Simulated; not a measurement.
# Screened interactions in NbI2 (1T sheet), part 2 of 3

Wanted: the parameters of a Hubbard-Kanamori model for NbI2 (1T sheet).

Non-magnetic PBE, then constrained RPA, plane waves, PAW.

So far. Step 3 (Constrained RPA: Nb t2g, bands v2 to c1, 6×6×1 mesh …): On the Nb t2g shell, screening brings the on-site interaction from 8.8 eV down to U = 2.35 eV.

**4. Constrained RPA: Nb d, bands v2 to c3, 6×6×1 mesh, medium accuracy**

Level of this step: constrained RPA on PBE, plane waves, PAW.

input.yaml

```yaml
crystal:
  lattice:
    - [2.60535954, -2.60535954, 0.0]
    - [-2.60535954, 0.0, -2.60535954]
    - [17.79295725, 17.79295725, -17.79295725]
  atoms:
    - { symbol: Nb, position: [0.0, 0.0, 0.3165189061] }
    - { symbol: I, position: [0.3333333333, 0.6666666667, 0.3789398204] }
    - { symbol: I, position: [0.6666666667, 0.3333333333, 0.2540979918] }
  periodic: [true, true, false]
kpoints:
  mp_grid: { grid: [6, 6, 1] }
hamiltonian:
  xc: pbe
scf:
  occupations: { method: gaussian, width: 0.08 }
  n_extra_bands: 19
  max_iter: 150
  lower_state_search: "off"
output:
  crpa:
    kmesh: [6, 6, 1]
    target_bands: [v2, c3]
    projections: [{ species: Nb, l: d, shell: 4 }]
  local_orbitals:
    kmesh: [12, 12, 1]
    orbitals: [{ species: Nb, l: d, shell: 4 }]
    window: { bands: [v2, c3] }
    seedname: lo
```

Started as:

```sh
$ dft run input.yaml --threads 8 --pin off --max-ram 14745MiB --backend cpu --events-out ev --progress --plain --runs-dir out
```

Numbers of over 12 decimals in the logs are rounded to 6 here.

What it wrote:

```text
[...]
Crystal: 3 atoms, lattice volume = 362.330 Å³
Basis set: ecut = 420 eV, 7075 PW (Γ)
Bands: 43, of which v1, the nominal top of the filled ones, is band 24 counted from 1 (23 counted from 0)
Symmetry: 12 space group operations
[...]
k-points: 7 of 36
[...]
SCF iter   1: F=—  HF=-19578.623314 eV  |F-HF|=—  |Δ(HF+E_count)|=         —  Δρ=1.64e-3  dr2=7.64e-3  ethr=1.77e-3  ⟨swp⟩=12.6  Hψ=2171  notcnv=0  defer=56
[...]
SCF iter   7: F=-19578.629018 eV  HF=-19578.629018 eV  |F-HF|=7.56e-8  |Δ(HF+E_count)|=   7.72e-7  Δρ=3.47e-6  dr2=3.08e-8  ethr=2.13e-10  ⟨swp⟩=21.1  Hψ=2657  notcnv=0
SCF 1 converged in 7 iterations: F = -19578.629018 eV  dr2 = 3.08e-8
[...]
cRPA screening: q 1/36
cRPA screening: q 2/36
cRPA screening: q 8/36 (q-point 3)
cRPA screening: q 14/36 (q-point 4)
cRPA screening: q 17/36 (q-point 8)
cRPA screening: q 23/36 (q-point 9)
cRPA screening: q 35/36 (q-point 15)
SCF converged after 7 iterations
Free energy (F): -19578.629018 eV
[...]
Internal energy: -19578.619242 eV  (E = F + TS)
E sigma→0 (E₀):  -19578.624130 eV
Entropy (-TS):   -0.009776 eV (-3.259 meV/atom)
Fermi energy:    -3.446066 eV
[...]
--- Band table (eV; the first three rows and the last of 7) ---
  k-point 0: bands = [... 20 lower, -5.2444, -5.2444, -4.7933, -3.9885, -3.9885, -1.9850, -1.9850, -1.0572, ... 15 higher]
  k-point 1: bands = [... 20 lower, -6.8930, -5.8628, -4.6786, -3.8071, -3.4332, -2.4906, -2.0116, -0.4234, ... 15 higher]
  k-point 2: bands = [... 20 lower, -7.2510, -6.3578, -5.1568, -3.1353, -2.7970, -1.8925, -1.8582, -0.0948, ... 15 higher]
  k-point 6: bands = [... 20 lower, -8.0334, -8.0334, -3.5139, -3.5139, -2.8741, -1.7147, -1.7147, -0.0430, ... 15 higher]
  the weakly bound empty levels are not read free of the cell's end (no_gap_told)
[...]
χ-basis size per q: N_G = 1270..1355
[...]
Site 0, 4D, 5 of 5 d orbitals (Wannier functions 1, 2, 3, 4, 5; wannier90's mr 1, 2, 3, 4, 5):
      screened: U = 2.9819 eV, U' = 2.4975 eV, J = 0.2200 eV
      screened d-shell averages: U_bar = F0 = 2.5944 eV, J_bar = 0.3168 eV
      screened, to within: U = 9.5e-3 eV, U' = 9.5e-3 eV, J = 4.8e-4 eV
      screened d-shell averages, to within: U_bar = 8.6e-3 eV, J_bar = 6.9e-4 eV
      bare: V = 9.4560 eV, V' = 8.7508 eV, J = 0.3074 eV
      bare d-shell averages: V_bar = F0 = 8.8918 eV, J_bar = 0.4485 eV
[...]
```

Run time: 2.8 min. Hardware: 8 threads of Arm Neoverse V2, shared host; peak memory 3.1 GiB.

Numbers from this step:

```
U                                                 : 2.982 eV
U prime (inter-orbital)                           : 2.497 eV
J                                                 : 0.2200 eV
bare V                                            : 9.456 eV
bare J                                            : 0.3074 eV
stated bound on U                                 : 0.009427 eV
U over bare V                                     : 0.3153
electrons in the window                           : 3.000
head of the constrained inverse dielectric matrix : 0.6341
least eigenvalue of the projection's overlap      : 0.3904
target functions                                  : 5
bands in the sums                                 : 54
r.m.s. miss of the model bands                    : 0.003555 eV
width of the target bands                         : 4.249 eV
weight of the projected orbitals in the window    : 0.7389
```

On the Nb d shell, screening brings the on-site interaction from 9.5 eV down to U = 2.98 eV.

Kanamori averages over each shell's functions. Crpa shells, by row:

```csv
site,element,shell,orbitals,U (eV),U' (eV),J (eV),bare V (eV),bare V' (eV),bare J (eV),bound on U (eV)
1,Nb,4D,5,2.982,2.497,0.22,9.456,8.751,0.3074,0.009427
```

Density-density elements U_iijj, eV. U matrix, by row:

```csv
orbital,Nb1 dz2,Nb1 dxz,Nb1 dyz,Nb1 dx2-y2,Nb1 dxy
Nb1 dz2,2.754,2.546,2.546,2.27,2.381
Nb1 dxz,2.546,3.134,2.587,2.436,2.587
Nb1 dyz,2.546,2.587,3.134,2.436,2.587
Nb1 dx2-y2,2.27,2.436,2.436,2.754,2.601
Nb1 dxy,2.381,2.587,2.587,2.601,3.134
```

Exchange elements U_ijji, eV. J matrix, by row:

```
   orbital  Nb1 dz2  Nb1 dxz  Nb1 dyz  Nb1 dx2-y2  Nb1 dxy
   Nb1 dz2        -    0.175    0.175       0.242    0.241
   Nb1 dxz    0.175        -    0.259       0.219    0.259
   Nb1 dyz    0.175    0.259        -       0.219    0.259
Nb1 dx2-y2    0.242    0.219    0.219           -    0.153
   Nb1 dxy    0.241    0.259    0.259       0.153        -
```

Projected local orbitals of the target window. Electronic bands along the path, in eV, zero at the Fermi level; # counts the bands kept:

```csv
point,#1,#2,#3,#4,#5
Γ,-1.35,-0.54,-0.54,1.46,1.46
halfway,-1.44,-0.12,0.34,1.12,1.50
M,-1.97,1.01,1.04,1.67,2.28
halfway,-1.10,0.66,0.92,1.26,2.18
K,-0.07,-0.07,0.57,1.73,1.73
halfway,-0.84,-0.58,0.65,1.02,1.62
Γ,-1.35,-0.54,-0.54,1.46,1.46
```

The same for Kohn-Sham, solved directly:

```
point     #1     #2     #3    #4    #5
    Γ  -1.35  -0.54  -0.54  1.46  1.46
    M  -1.97   1.01   1.04  1.67  2.28
    K  -0.07  -0.07   0.57  1.73  1.73
    Γ  -1.35  -0.54  -0.54  1.46  1.46
```

The first set of electronic bands as a text plot (rows in eV, shown from -2.0 to 1.3 only):

```
    1.2 |                          *           ***       **
    1.1 |   **    **      ******                  ***********
    0.9 |     ****      ****   *****         *****
    0.8 |                         * **     **     **
    0.7 |             ****         *  ***           **
    0.5 |           **              *    **
    0.4 |         **  **             *
    0.3 |                             **              ***
    0.1 |       **  **                  *
    0.0 |     **                         ****            **
   -0.2 |         **                         **
   -0.3 |   **  **                      *  **              **
   -0.4 | ******                      **     *****       *******
   -0.6 |***                                   **********    ****
   -0.7 |                            *            **
   -0.8 |                           *               **
   -1.0 |                                             ***
   -1.1 |                          *                     **
   -1.2 | ********                                         *****
   -1.4 |*                        *                             *
   -1.5 |         **            **
   -1.6 |           **
   -1.8 |             **       *
   -1.9 |               *******
         Γ                   M           K                      Γ
```

Onsite levels, by row:

| orbital | level less Fermi level (eV) |
| --- | --- |
| Nb1 dz2 | 1.485 |
| Nb1 dxz | -0.1144 |
| Nb1 dyz | -0.1144 |
| Nb1 dx2-y2 | 1.485 |
| Nb1 dxy | -0.1144 |

Largest distinct elements between sites. Hoppings, by row:

```csv
from,to,cell,distance (Å),t (eV)
Nb1 dxz,Nb1 dxz,0 -1 0,3.685,-0.5792
Nb1 dx2-y2,Nb1 dx2-y2,-1 0 0,3.685,-0.175
Nb1 dyz,Nb1 dyz,1 0 0,3.685,0.1345
Nb1 dx2-y2,Nb1 dx2-y2,-2 0 0,7.369,0.1341
Nb1 dz2,Nb1 dz2,-1 -1 0,3.685,-0.1259
Nb1 dz2,Nb1 dxy,-1 -2 0,6.382,0.1032
Nb1 dyz,Nb1 dx2-y2,1 -1 0,6.382,-0.0893
Nb1 dz2,Nb1 dz2,2 2 0,7.369,0.0884
Nb1 dx2-y2,Nb1 dz2,-1 -1 0,3.685,-0.085
Nb1 dx2-y2,Nb1 dz2,2 2 0,7.369,0.0792
Nb1 dxz,Nb1 dyz,-1 0 0,3.685,-0.0667
Nb1 dz2,Nb1 dxy,2 0 0,7.369,0.0592
```

**5. Constrained RPA: Nb t2g + anion p, bands v8 to c1, 6×6×1 mesh, medium accuracy**

input.yaml, the sections that differ from step 4:

```yaml
output:
  crpa:
    kmesh: [6, 6, 1]
    target_bands: [v8, c1]
    projections:
      - { species: Nb, l: d, shell: 4, orbitals: [dxz, dyz, dxy] }
      - { species: I, l: p, shell: 5 }
  local_orbitals:
    kmesh: [12, 12, 1]
    orbitals:
      - { species: Nb, l: d, shell: 4, orbitals: [dxz, dyz, dxy] }
      - { species: I, l: p, shell: 5 }
    window: { bands: [v8, c1] }
    seedname: lo
# crystal, kpoints, hamiltonian, scf: as in step 4
```

What it wrote:

```text
[...]
Crystal: 3 atoms, lattice volume = 362.330 Å³
Basis set: ecut = 420 eV, 7075 PW (Γ)
Bands: 43, of which v1, the nominal top of the filled ones, is band 24 counted from 1 (23 counted from 0)
Symmetry: 12 space group operations
[...]
k-points: 7 of 36
[...]
SCF iter   1: F=—  HF=-19578.623314 eV  |F-HF|=—  |Δ(HF+E_count)|=         —  Δρ=1.64e-3  dr2=7.64e-3  ethr=1.77e-3  ⟨swp⟩=12.6  Hψ=2171  notcnv=0  defer=56
[...]
SCF iter   7: F=-19578.629018 eV  HF=-19578.629018 eV  |F-HF|=7.56e-8  |Δ(HF+E_count)|=   7.72e-7  Δρ=3.47e-6  dr2=3.08e-8  ethr=2.13e-10  ⟨swp⟩=21.1  Hψ=2657  notcnv=0
SCF 1 converged in 7 iterations: F = -19578.629018 eV  dr2 = 3.08e-8
[...]
cRPA screening: q 1/36
cRPA screening: q 2/36
cRPA screening: q 6/36 (q-point 3)
cRPA screening: q 10/36 (q-point 4)
cRPA screening: q 12/36 (q-point 8)
cRPA screening: q 14/36 (q-point 9)
cRPA screening: q 18/36 (q-point 10)
cRPA screening: q 22/36 (q-point 11)
cRPA screening: q 26/36 (q-point 12)
cRPA screening: q 28/36 (q-point 15)
cRPA screening: q 30/36 (q-point 16)
cRPA screening: q 34/36 (q-point 17)
cRPA screening: q 36/36 (q-point 22)
SCF converged after 7 iterations
Free energy (F): -19578.629018 eV
[...]
Internal energy: -19578.619242 eV  (E = F + TS)
E sigma→0 (E₀):  -19578.624130 eV
Entropy (-TS):   -0.009776 eV (-3.259 meV/atom)
Fermi energy:    -3.446066 eV
[...]
--- Band table (eV; the first three rows and the last of 7) ---
  k-point 0: bands = [... 20 lower, -5.2444, -5.2444, -4.7933, -3.9885, -3.9885, -1.9850, -1.9850, -1.0572, ... 15 higher]
  k-point 1: bands = [... 20 lower, -6.8930, -5.8628, -4.6786, -3.8071, -3.4332, -2.4906, -2.0116, -0.4234, ... 15 higher]
  k-point 2: bands = [... 20 lower, -7.2510, -6.3578, -5.1568, -3.1353, -2.7970, -1.8925, -1.8582, -0.0948, ... 15 higher]
  k-point 6: bands = [... 20 lower, -8.0334, -8.0334, -3.5139, -3.5139, -2.8741, -1.7147, -1.7147, -0.0430, ... 15 higher]
  the weakly bound empty levels are not read free of the cell's end (no_gap_told)
[...]
χ-basis size per q: N_G = 1270..1355
[...]
Each shell's averages of U are screened by what lies outside the whole window alone: parameters of one model of all the shells.
    Site 0, 4D, 3 of 5 d orbitals (Wannier functions 1, 2, 3; wannier90's mr 2, 3, 5):
      screened: U = 2.8437 eV, U' = 2.2908 eV, J = 0.2534 eV
      screened, to within: U = 7.7e-3 eV, U' = 7.7e-3 eV, J = 4.0e-4 eV
      bare: V = 10.2058 eV, V' = 9.4103 eV, J = 0.3755 eV
    Site 1, 5P, 3 of 3 p orbitals (Wannier functions 4, 5, 6; wannier90's mr 1, 2, 3):
      screened: U = 3.7670 eV, U' = 2.9953 eV, J = 0.3031 eV
      screened, to within: U = 1.1e-2 eV, U' = 1.1e-2 eV, J = 1.1e-3 eV
      bare: V = 10.0616 eV, V' = 8.7297 eV, J = 0.5107 eV
    Site 2, 5P, 3 of 3 p orbitals (Wannier functions 7, 8, 9; wannier90's mr 1, 2, 3):
      screened: U = 3.7670 eV, U' = 2.9953 eV, J = 0.3031 eV
      screened, to within: U = 1.1e-2 eV, U' = 1.1e-2 eV, J = 1.1e-3 eV
      bare: V = 10.0616 eV, V' = 8.7297 eV, J = 0.5107 eV
[...]
```

Wall time 5.1 min (8 threads); peak memory 3.3 GiB.

This step gave:

```yaml
u: 2.844 eV
u_prime_inter_orbital: 2.291 eV
j: 0.2534 eV
bare_v: 10.21 eV
bare_j: 0.3755 eV
stated_bound_on_u: 0.007647 eV
u_over_bare_v: 0.2786
electrons_in_the_window: 15.00
head_of_the_constrained_inverse_dielectric_matrix: 0.6056
least_eigenvalue_of_the_projection_s_overlap: 0.4379
target_functions: 9
bands_in_the_sums: 50
r_m_s_miss_of_the_model_bands: 0.009967 eV
width_of_the_target_bands: 7.982 eV
weight_of_the_projected_orbitals_in_the_window: 0.9542
```

On the Nb t2g shell, screening brings the on-site interaction from 10.2 eV down to U = 2.84 eV.

Kanamori averages over each shell's functions. Crpa shells, by row:

| site | element | shell | orbitals | U (eV) | U' (eV) | J (eV) | bare V (eV) | bare V' (eV) | bare J (eV) | bound on U (eV) |
| --- | --- | --- | --- | --- | --- | --- | --- | --- | --- | --- |
| 1 | Nb | 4D | 3 | 2.844 | 2.291 | 0.2534 | 10.21 | 9.41 | 0.3755 | 0.007647 |
| 2 | I | 5P | 3 | 3.767 | 2.995 | 0.3031 | 10.06 | 8.73 | 0.5107 | 0.01056 |
| 3 | I | 5P | 3 | 3.767 | 2.995 | 0.3031 | 10.06 | 8.73 | 0.5107 | 0.01056 |

Projected local orbitals of the target window. Electronic bands along the path, in eV, zero at the Fermi level; # counts the bands kept:

```
  point     #5     #6     #7     #8     #9
      Γ  -1.80  -1.80  -1.35  -0.54  -0.54
halfway  -3.60  -2.73  -1.44  -0.12   0.34
      M  -4.03  -3.05  -1.97   1.01   1.04
halfway  -4.40  -4.24  -1.10   0.66   0.92
      K  -4.59  -4.59  -0.07  -0.07   0.57
halfway  -3.78  -3.43  -0.84  -0.58   0.65
      Γ  -1.80  -1.80  -1.35  -0.54  -0.54
```

The same for Kohn-Sham, solved directly:

```
point     #5     #6     #7     #8     #9
    Γ  -1.80  -1.80  -1.35  -0.54  -0.54
    M  -4.03  -3.05  -1.97   1.01   1.04
    K  -4.59  -4.59  -0.07  -0.07   0.57
    Γ  -1.80  -1.80  -1.35  -0.54  -0.54
```

The first set of electronic bands as a text plot (rows in eV):

```
    0.9 |             ******************   *********
    0.5 |           ******         **   ***         **
    0.2 |       ******               ****             ***
   -0.1 |   ********                    *******          ****
   -0.5 |*******                      **   **********************
   -0.8 |                           **            ****
   -1.1 | ******                   *                  **********
   -1.5 |*      ****            ***                             *
   -1.8 |***        ******    **                             ****
   -2.1 | ****            ****                             *****
   -2.4 |     ****
   -2.8 |   **    ******                                 ****
   -3.1 |               *******                       ***
   -3.4 |***********           *                    *************
   -3.8 |       **  ****        **                *********
   -4.1 |       ******  ************           *******
   -4.4 |*****        ******   *********************  ***    ****
   -4.8 |     **  **            *********    *****       ****
   -5.1 |       ****************     **********   *******
   -5.4 |           **                **   **     ****
   -5.8 |         ******            ****************  ***
   -6.1 |     ****    **************  ************       **
   -6.4 |*****          **          **                     ******
   -6.8 |                 **********
         Γ                   M           K                      Γ
```

(Continued in part 3 of 3.)

[Paths, hosts, dates, memory and timing lines, banners, echoed tables and standing remarks are left out of the program output.]

[Logs are printed without paths, hosts, clocks, repeated set-up lines and the standing remarks that a program may print on its own settings, such as how far it seeks lower states.]

[Runs of the session that timed out or met a known fault of the program may be left out.]

[Hosts, paths, dates, database ids (printed as entryN), source tags and the programs' standing remarks are cut or masked in the printed files.]
